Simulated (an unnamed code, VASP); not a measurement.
## ZnP: VASP beside the unnamed code

Aim: how closely do two programs agree when they are given the same cell, functional and k mesh? The cell is invented: other elements were put on sites of a known structure type. It may not be a known or stable phase. The cell is taken from a series of VASP runs on this material, whose earlier steps may have relaxed, scaled or displaced it; both programs get it as it stands.

Main program and level: unnamed code; plane waves, with VASP 6.6.1 beside it; relaxation of cell and atoms at PBE.

**1. The structure**

The structure is cubic, space group Pm-3m (No. 221). The conventional cell has a = 3.154 Å, b = 3.154 Å, c = 3.154 Å, α = 90.00°, β = 90.00°, γ = 90.00°. Nearest to Zn lie 8 P at 2.73 Å. Nearest to P lie 8 Zn at 2.73 Å. Farther neighbours are not listed.

**2. VASP: relaxation of cell and atoms, PBE**

The relaxed volume is the usual yardstick between codes: its relative difference is about their pressure difference at one cell divided by the bulk modulus.

Lines of VASP's logs that name or quote its potential files are left out.

Input file INCAR:

```
SYSTEM = ZnP
PREC = Accurate
ENCUT = 400
EDIFF = 1E-06
NELM = 100
ISMEAR = -1
SIGMA = 0.05
LREAL = .FALSE.
ALGO = Normal
GGA = PE
LORBIT = 11
LWAVE = .FALSE.
LCHARG = .FALSE.
IBRION = 2
NSW = 60
ISIF = 3
EDIFFG = -0.01
```

Input file POSCAR:

```
ZnP
1.0
    3.1543956622      0.0000000000      0.0000000000
    0.0000000000      3.1543956622      0.0000000000
    0.0000000000      0.0000000000      3.1543956622
Zn P
1 1
Direct
    0.0000000000      0.0000000000      0.0000000000
    0.5000000000      0.5000000000      0.5000000000
```

Input file KPOINTS:

```
Automatic mesh
0
Gamma
7 7 7
0 0 0
```

The projector-augmented-wave data sets are Zn and P (PBE family, release 64).

The run is started by

```bash
$ mpirun -np 1 vasp_std
```

Numbers of over 12 decimals in the logs are rounded to 6 here.

The log of the run:

```text
[banner, memory and clock lines left out]
running    1 mpi-ranks, on    1 nodes
 distrk:  each k-point on    1 cores,    1 groups
 distr:  one band on    1 cores,    1 groups

 POSCAR found type information on POSCAR ZnP
 POSCAR found :  2 types and       2 ions
 LDA part: xc-table for (Slater+PW92), standard interpolation
 POSCAR, INCAR and KPOINTS ok, starting setup
 FFT: planning ... GRIDC
 FFT: planning ... GRID_SOFT
 FFT: planning ... GRID
 WAVECAR not read
 entering main loop
       N       E                     dE             d eps       ncg     rms          rms(c)
DAV:   1     0.579988251120E+02    0.57999E+02   -0.71593E+03   488   0.144E+03
DAV:   2    -0.315320321509E+01   -0.61152E+02   -0.58513E+02   504   0.238E+02
DAV:   3    -0.588946571146E+01   -0.27363E+01   -0.27061E+01   564   0.533E+01
DAV:   4    -0.591883403772E+01   -0.29368E-01   -0.29358E-01   548   0.532E+00
DAV:   5    -0.591918315695E+01   -0.34912E-03   -0.34910E-03   576   0.619E-01    0.482E+00
DAV:   6    -0.569794502775E+01    0.22124E+00   -0.82879E-01   628   0.320E+01    0.383E+00
DAV:   7    -0.568228305017E+01    0.15662E-01   -0.13851E-01   560   0.666E+00    0.179E+00
DAV:   8    -0.567737993328E+01    0.49031E-02   -0.73015E-03   612   0.123E+00    0.289E-01
DAV:   9    -0.567711344868E+01    0.26648E-03   -0.96182E-04   708   0.650E-01    0.554E-02
DAV:  10    -0.567710237960E+01    0.11069E-04   -0.22400E-04   664   0.206E-01    0.141E-02
DAV:  11    -0.567710202357E+01    0.35603E-06   -0.16368E-05   536   0.499E-02    0.946E-03
DAV:  12    -0.567710222415E+01   -0.20058E-06   -0.12556E-06   348   0.171E-02
   1 F= -.56771022E+01 E0= -.56753844E+01  d E =-.567710E+01
 curvature:   0.00 expect dE= 0.000E+00 dE for cont linesearch  0.000E+00
 trial: gam= 0.00000 g(F)=  0.000E+00 g(S)=  0.219E-03 ort = 0.000E+00 (trialstep = 0.100E+01)
 search vector abs. value=  0.219E-03
 bond charge predicted
       N       E                     dE             d eps       ncg     rms          rms(c)
DAV:   2    -0.567753460574E+01    0.24657E-02   -0.99115E-03   560   0.323E+00    0.141E-01
DAV:   3    -0.567726107339E+01    0.27353E-03   -0.26373E-04   560   0.322E-01    0.717E-02
DAV:   4    -0.567716966469E+01    0.91409E-04   -0.91109E-05   548   0.125E-01    0.138E-02
DAV:   5    -0.567716637617E+01    0.32885E-05   -0.12991E-05   696   0.562E-02    0.519E-03
DAV:   6    -0.567716601207E+01    0.36410E-06   -0.16935E-06   320   0.167E-02
   2 F= -.56771660E+01 E0= -.56754591E+01  d E =-.637879E-04
 trial-energy change:   -0.000064  1 .order   -0.000078   -0.000219    0.000062
 step:   0.7157(harm=  0.7789)  dis= 0.00000  next Energy=    -5.677175 (dE=-0.729E-04)
 reached required accuracy - stopping structural energy minimisation
```

From OUTCAR (step 2):

```text
ion  position               nearest neighbor table
   1  0.000  0.000  0.000-   2 2.73   2 2.73   2 2.73   2 2.73   2 2.73   2 2.73   2 2.73   2 2.73

  LATTYP: Found a simple cubic cell.
 ALAT       =     3.1543956622

 Subroutine GETGRP returns: Found 48 space group operations
 (whereof 48 operations were pure point group operations)

The static configuration has the point symmetry O_h .

 Found     20 irreducible k-points:

   k-points           NKPTS =     20   k-points in BZ     NKDIM =     20   number of bands    NBANDS=     12

   dimension x,y,z NGX =    24 NGY =   24 NGZ =   24
   dimension x,y,z NGXF=    48 NGYF=   48 NGZF=   48

   ENCUT  =  400.0 eV  29.40 Ry    5.42 a.u.   5.14  5.14  5.14*2*pi/ulx,y,z

   NELECT =      17.0000    total number of electrons

 k-points in reciprocal lattice and weights: Automatic mesh
   0.00000000  0.00000000  0.00000000       0.003
   0.14285714  0.00000000  0.00000000       0.017
   0.28571429  0.00000000  0.00000000       0.017
   0.42857143  0.00000000  0.00000000       0.017
   0.14285714  0.14285714  0.00000000       0.035
   0.28571429  0.14285714  0.00000000       0.070
   0.42857143  0.14285714  0.00000000       0.070
   0.28571429  0.28571429  0.00000000       0.035
   0.42857143  0.28571429  0.00000000       0.070
[...]
0.42857143  0.42857143  0.28571429       0.070
   0.42857143  0.42857143  0.42857143       0.023

 average (electrostatic) potential at core
       1 -33.9707       2 -83.4800

 E-fermi :   5.7557

 k-point     1 :       0.0000    0.0000    0.0000
  band No.  band energies     occupation
    ...
      5      -1.3271      2.00000
      6      -1.3271      2.00000
      7       5.4444      1.99605
      8       5.4444      1.99605
      9       5.4444      1.99605
     10       7.0609      0.00000
     11      10.9648      0.00000
     12      10.9648      0.00000

 k-point     2 :       0.1429    0.0000    0.0000
  band No.  band energies     occupation
    ...
      5      -1.3734      2.00000
      6      -1.3227      2.00000
      7       3.2610      2.00000
      8       5.7248      1.29960
      9       5.7248      1.29960
     10       8.1512      0.00000
     11      11.1519      0.00000
     12      12.6502      0.00000

 k-point     3 :       0.2857    0.0000    0.0000
  band No.  band energies     occupation
    ...
      3      -1.7100      2.00000
      4      -1.4725      2.00000
      5      -1.4725      2.00000
      6      -1.3124      2.00000
      7       0.7010      2.00000
      8       6.4708      0.00000
      9       6.4708      0.00000
     10       9.1382      0.00000
     11      11.6689      0.00000
     12      14.1003      0.00000

  Total        0.0156065      0.0156065      0.0156065      0.0000000      0.0000000      0.0000000
  in kB        0.7998276      0.7998276      0.7998276      0.0000000      0.0000000      0.0000000
  external PRESSURE =       0.7998276 kB  Pullay stress =       0.0000000 kB

  energy-cutoff  :      400.00
  volume of cell :       31.26
      direct lattice vectors                 reciprocal lattice vectors
     3.150212164 -0.000000000 -0.000000000     0.317438937 -0.000000000 -0.000000000
     0.000000000  3.150212164  0.000000000     0.000000000  0.317438937  0.000000000
     0.000000000 -0.000000000  3.150212164     0.000000000 -0.000000000  0.317438937

 POSITION                                       TOTAL-FORCE (eV/Angst)
 -----------------------------------------------------------------------------------
      0.00000      0.00000      0.00000         0.000000     -0.000000      0.000000
      1.57511      1.57511      1.57511        -0.000000      0.000000      0.000000
 -----------------------------------------------------------------------------------
    total drift:                                0.000000      0.000000      0.000000

  FREE ENERGIE OF THE ION-ELECTRON SYSTEM (eV)
  ---------------------------------------------------
  free  energy   TOTEN  =        -5.6771660121 eV

  energy  without entropy=       -5.6737522005  energy(sigma->0) =       -5.67545911

 reached required accuracy - stopping structural energy minimisation

 total charge
# of ion       s       p       d       tot
------------------------------------------
    1        0.559   0.363   9.766  10.688
    2        1.145   1.235   0.000   2.380
--------------------------------------------------
tot          1.704   1.598   9.766  13.068

[... 3 further parts left out ...]
```

The run keeps the 48 symmetry operations of its start, so it cannot find a distortion of lower symmetry.

**3. The unnamed code: relaxation of cell and atoms, PBE**

The unnamed code runs on its default PAW (the set named soft_2) files.

The same cell, functional, mesh and smearing now go to the unnamed code, which takes its cutoff from its data sets.

Input file input.yaml:

```yaml
crystal:
  lattice:
    - [3.1543956622, 0.0, 0.0]
    - [0.0, 3.1543956622, 0.0]
    - [0.0, 0.0, 3.1543956622]
  atoms:
    - { symbol: Zn, position: [0.0, 0.0, 0.0] }
    - { symbol: P, position: [0.5, 0.5, 0.5] }
hamiltonian:
  xc: pbe
  pseudopotentials: { kind: paw }
kpoints:
  mp_grid: { grid: [7, 7, 7] }
scf:
  occupations: { method: fermi_dirac, width: 0.05 }
relax:
  f_tol: 0.01
  max_steps: 60
  cell: { stress_tol: 0.05 }
output:
  forces: true
  stress: true
```

The run is started by

```bash
$ dft run input.yaml --threads 4 --pin off --max-ram 9216MiB --backend cpu --events-out ev --progress --plain --runs-dir out
```

The log of the run:

```text
Engine: dft, x86_64-unknown-linux-gnu
Pseudopotentials: kind: paw
Pseudopotential: Zn, paw, valence charge 12, recommended cutoff 420 eV (normal), Zn.paw
Pseudopotential: P, paw, valence charge 5, recommended cutoff 420 eV (normal), P.paw
Functional definition: PBE
  parameter kappa = 0.804
  parameter beta = 0.066725
  exchange = pbe_x(kappa = kappa, mu = beta*pi^2/3)
  correlation = pbe_c(beta = beta)
Crystal: 2 atoms, lattice volume = 31.387 Å³
Basis set: ecut = 420 eV, 619 PW (Γ), exchange–correlation on 48×48×48 points (8 copies of the dense FFT grid, shifted against one another)
Bands: 13, of which v1, the nominal top of the filled ones, is band 9 counted from 1 (8 counted from 0)
Symmetry: 48 space group operations
Space group: Pm-3m (ITA 221), of the structure as read, at distance tolerance 3.2e-5 Å
k-points: 20 of 343
Non-local potential: Zn, projectors of the file, l = 0: 2, l = 1: 2, l = 2: 3, l = 3: 1
Non-local potential: P, projectors of the file, l = 0: 2, l = 1: 2, l = 2: 2
PAW form: soft (Blöchl's): semilocal exchange-correlation on the pseudo side does not see the compensation charge
PAW one-centre angular grid: Zn, 590 points (default); XC on 64 Gauss nodes
PAW one-centre angular grid: P, 110 points (default); XC on 64 Gauss nodes
Initial density: superposition of atomic densities (neutral atoms: chi_scale 0, normalization atom), corrected by the library's trained network
Initial wavefunctions: pseudopotential atomic-orbital guess
Functional: x = pbe(κ = 0.804, μ = 0.219515), c = pbe(β = 0.066725)
SCF iter   1: F=—  HF=-4073.916521 eV  |F-HF|=—  |Δ(HF+E_count)|=         —  Δρ=1.90e-3  dr2=1.90e-3  ethr=1.77e-3  ⟨swp⟩=6.5  Hψ=1579  notcnv=0
preconditioner: auto → none  [insulator: Δε(μ)=0.215 eV  Ē_g=11.773 eV  σ=0.050 eV  W_gap=0.63  n_scr=6 (ndim 8)  ℏωp=27.3 eV  f_vac=0.000  D(μ)=0.41/eV (n_scr^D=0)  ε∞_Penn≈6.4]
SCF iter   2: F=—  HF=-4073.916430 eV  |F-HF|=—  |Δ(HF+E_count)|=   9.09e-5  Δρ=1.69e-3  dr2=4.04e-4  ethr=1.11e-5  ⟨swp⟩=2.0  Hψ=620  notcnv=0  defer=2
SCF iter   3: F=—  HF=-4073.916299 eV  |F-HF|=—  |Δ(HF+E_count)|=   1.31e-4  Δρ=4.18e-4  dr2=5.09e-5  ethr=2.38e-6  ⟨swp⟩=2.0  Hψ=390  notcnv=0  defer=2
SCF iter   4: F=—  HF=-4073.916317 eV  |F-HF|=—  |Δ(HF+E_count)|=   1.79e-5  Δρ=1.96e-4  dr2=5.01e-6  ethr=3.00e-7  ⟨swp⟩=2.5  Hψ=429  notcnv=0  defer=2
SCF iter   5: F=—  HF=-4073.916322 eV  |F-HF|=—  |Δ(HF+E_count)|=   4.86e-6  Δρ=3.44e-5  dr2=1.57e-7  ethr=2.95e-8  ⟨swp⟩=2.0  Hψ=426  notcnv=0  defer=2
SCF iter   6: F=-4073.916322 eV  HF=-4073.916322 eV  |F-HF|=8.36e-10  |Δ(HF+E_count)|=   7.57e-8  Δρ=1.62e-6  dr2=1.17e-9  ethr=5.88e-10  ⟨swp⟩=4.0  Hψ=792  notcnv=0
SCF 1 converged in 6 iterations: F = -4073.916322 eV  dr2 = 1.17e-9
  greatest PAW one-centre occupation: 0.983 electrons in one spin orbital (limit 2), on the Zn atom at site 0 (counted from 0), in its partial waves of l = 2
relax step   1: F+E_penalty+E_count = -4073.91632203 eV  Δ(F+E_penalty+E_count) = +0.000e0 eV  max|allowed force component| = 4.191e-31 eV/Å  Δτ_max = 0.0000 Å  P = -0.108 GPa  Ω = 31.387 Å³  (6 SCF iters, dr2 threshold 1.00e-7 eV, accepted)
[...]
relax step   2: F+E_penalty+E_count = -4073.91635455 eV  Δ(F+E_penalty+E_count) = -3.253e-5 eV  max|allowed force component| = 2.169e-30 eV/Å  Δτ_max = 0.0000 Å  P = +0.004 GPa  Ω = 31.347 Å³  energy of the carried Pulay correction = +1.943e-5 eV  (3 SCF iters, dr2 threshold 2.92e-8 eV, accepted)
[...]
relax step   3: F+E_penalty+E_count = -4073.91629999 eV  Δ(F+E_penalty+E_count) = +5.456e-5 eV  max|allowed force component| = 1.315e-31 eV/Å  Δτ_max = 0.0000 Å  P = +0.005 GPa  Ω = 31.347 Å³  stress off target by 5.12e-3 GPa  SCF on the basis re-selected at this cell (its energy is not comparable with the rows above)  (5 SCF iters)
basis re-selected at this cell: Δ(F+E_penalty+E_count) = +5.456e-5 eV, ΔP = +0.001 GPa vs the last step (what re-selecting the basis moved, of the pressure what is left beyond the Pulay correction that the steps carried, after the strain that the cell walked since its last selection, with what the two solves' SCF thresholds leave and, on support functions, any second-order correction that the steps lacked; it is no m [...]
SCF converged after 5 iterations
Free energy (F): -4073.916300 eV
Harris-Foulkes:  -4073.916300 eV  (|F-HF|=4.55e-12)
Internal energy: -4073.912915 eV  (E = F + TS)
E sigma→0 (E₀):  -4073.914608 eV
Entropy (-TS):   -0.003385 eV (-1.692 meV/atom)
Fermi energy:    10.210998 eV
--- Per-component energies (eV) ---
  E_band       = 63.161352
  E_kinetic    = 199.109899
  E_local      = -1754.574443  (includes V_loc(G=0)·N_el)
  E_nonlocal   = 647.436648
  E_hartree    = 743.229709
  E_xc         = -197.734571
  E_vxc        = -111.575415  (∫ρ·V_xc dr)
  E_paw        = -2396.715213  (= ΣΔE_a)
  E_vpaw       = -403.694460  (= ΣTr[D̂ρ^β])
  E_aug_tail   = -0.000380  (compensation charges beyond the density's cutoff)
  E_ewald      = -1314.664564
  E_smearing   = -0.003385  (= −TS)
  E_closure    = -0.000000  (closes the sum)
  Σ components = -4073.916300   (vs F -4073.916300, Δ=0.00e0)
--- Forces (eV/Å), atoms counted from 1 ---
  atom   1  Zn    -0.00000000     0.00000000     0.00000000
  atom   2  P     -0.00000000     0.00000000    -0.00000000
  max |Σ_I F_I| component: 1.56e-31 eV/Å
--- Stress (GPa, compression-positive) ---
        0.005117      -0.000000      -0.000000
       -0.000000       0.005117       0.000000
       -0.000000       0.000000       0.005117
  P = ⅓ Tr σ = 0.0051 GPa (0.051 kbar)
--- Relaxed structure (2 steps of the walk, 2 accepted, 1 SCFs on fresh bases) ---
  F+E_penalty+E_count = -4073.91629999 eV   max|allowed force component| = 1.315e-31 eV/Å   (the final SCF, on the basis selected at the relaxed cell)
  cell:  # Å, volume = 31.3466 Å³
    - [3.153043, 0, 0]
    - [0, 3.153043, 0.0]
    - [0, 0.0, 3.153043]
  atoms:
    - { symbol: Zn, position: [0, 0, 0] }
    - { symbol: P, position: [0.5, 0.5, 0.5] }
```

Elapsed: 0.68 s, on 4 threads of Intel Xeon 6975P-C (Granite Rapids), shared host; peak memory 0.33 GiB.

**4. Side by side**

Known differences besides the potentials themselves: both relaxations stop at a tolerance, which leaves soft axes loose, and VASP keeps its plane-wave basis; the cutoff is 420 eV in the unnamed code and 400 eV in VASP; VASP leaves aspherical gradient terms in its spheres out (LASPH is not set), the unnamed code keeps them; the unnamed code adds a Pulay correction to the stress that steers its cell, VASP none. Total energies have different zeros and are not compared.

The two programs side by side:

| quantity | unnamed code | VASP | difference |
| --- | --- | --- | --- |
| volume (Å³) | 31.35 | 31.26 | +0.27 % |
| edge a after relaxation, in the typed setting (Å) | 3.153 | 3.150 | +0.09 % |

The walks stopped with 0.01 GPa left in the unnamed code and 0.08 GPa in VASP; each walk ends within a tolerance, so the volume difference is uncertain by about these residues over the bulk modulus, most in soft cells.

**5. Results**

| Item | Value |
| --- | --- |
| difference in volume (relaxation of cell and atoms, PBE) | 0.27 % |

In words: The difference in volume is 0.27 % (relaxation of cell and atoms, PBE), within the 1.2 % picked in this series as the mark of a large difference, as far as the stopping tolerances let one tell. Such differences can come from data sets, numerical settings and the points named under the comparisons, not from the functional's error against experiment.

[Lines on the potential files, build, host, timing and source positions are cut from VASP's logs without a mark.]

[Logs are printed without paths, hosts, clocks, repeated set-up lines and the standing remarks that a program may print on its own settings, such as how far it seeks lower states.]

[Hosts, paths, dates, database ids (printed as entryN), source tags and the programs' standing remarks are cut or masked in the printed files.]
